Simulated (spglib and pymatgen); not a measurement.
K2Hg2SCl4O3: monoclinic, a = 9.7989 Å, b = 6.1168 Å, c = 10.4290 Å, α = 90.00°, β = 110.48°, γ = 90.00°.

Q: Compute d for (-1 2 2) and (011) and their interplanar angle.

A: d(-1 2 2) = 2.625 Å, d(011) = 5.184 Å, angle between normals 16.3°; both lie in the zone [0 1 -1].

Q: Compute d for (-2 1 2) and (102) and their interplanar angle.

A: d(-2 1 2) = 3.432 Å, d(102) = 3.797 Å, angle between normals 82.2°; both lie in the zone [2 6 -1].

Q: Give the spacings of the planes (2 -1 -1) and (302) and the angle between them.

A: d(2 -1 -1) = 3.805 Å, d(302) = 2.262 Å, angle between normals 62.2°; both lie in the zone [-2 -7 3].

Coordinates from mp-559061 of the Materials Project (computed, not measured). (spglib and pymatgen; tolerance 0.01 Å.)
